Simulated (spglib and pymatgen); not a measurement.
Total pair distribution g(r) of the ideal crystal, all pairs weighted alike, broadened by a Gaussian of σ = 0.08 Å:

(r (Å), g(r)): (1.5, 0.00); (1.6, 0.05); (1.7, 0.60); (1.8, 2.13); (1.9, 2.97); (2.0, 2.35); (2.1, 0.90); (2.2, 0.33); (2.3, 0.28); (2.4, 0.22); (2.5, 0.37); (2.6, 0.59); (2.7, 0.55); (2.8, 0.47); (2.9, 1.02); (3.0, 1.56); (3.1, 1.69); (3.2, 1.39); (3.3, 1.37); (3.4, 1.46); (3.5, 1.30); (3.6, 1.30); (3.7, 1.61); (3.8, 1.36); (3.9, 1.09); (4.0, 1.03); (4.1, 1.02); (4.2, 1.00); (4.3, 0.87); (4.4, 0.71); (4.5, 0.49); (4.6, 0.46); (4.7, 0.60); (4.8, 0.85); (4.9, 0.85); (5.0, 0.84); (5.1, 0.91); (5.2, 0.98); (5.3, 1.03); (5.4, 1.12); (5.5, 1.09); (5.6, 0.92); (5.7, 0.94); (5.8, 1.32); (5.9, 1.26); (6.0, 1.00)

### Question
Pick the candidate that matches the pair distribution.
A) Cs2Li3GaO4, Ibam (No. 72), a = 5.0912 Å, b = 10.1283 Å, c = 12.0180 Å, α = β = γ = 90.00°
B) LiTiP2O7, P2₁ (No. 4), a = 4.9487 Å, b = 8.2881 Å, c = 7.0479 Å, α = γ = 90.00°, β = 108.86°
C) Cs2Ti(WO4)3, R-3m, hexagonal axes (No. 166), a = b = 7.3017 Å, c = 17.7226 Å, α = β = 90.00°, γ = 120.00°
D) Cs2Li2TiO4, P-1 (No. 2), a = 5.7854 Å, b = 5.8929 Å, c = 9.4152 Å, α = 83.67°, β = 74.39°, γ = 86.62°

### Answer
D, Cs2Li2TiO4, P-1 (No. 2), a = 5.7854 Å, b = 5.8929 Å, c = 9.4152 Å, α = 83.67°, β = 74.39°, γ = 86.62°

Other candidates: LiTiP2O7, DFT-relaxed, Materials Project mp-26629; Cs2Li3GaO4, DFT-relaxed, Materials Project mp-555140; Cs2Ti(WO4)3, DFT-relaxed, Materials Project mp-1226157.

Coordinates from mp-8294 of the Materials Project (computed, not measured). Analysis: spglib and pymatgen, 0.01 Å.
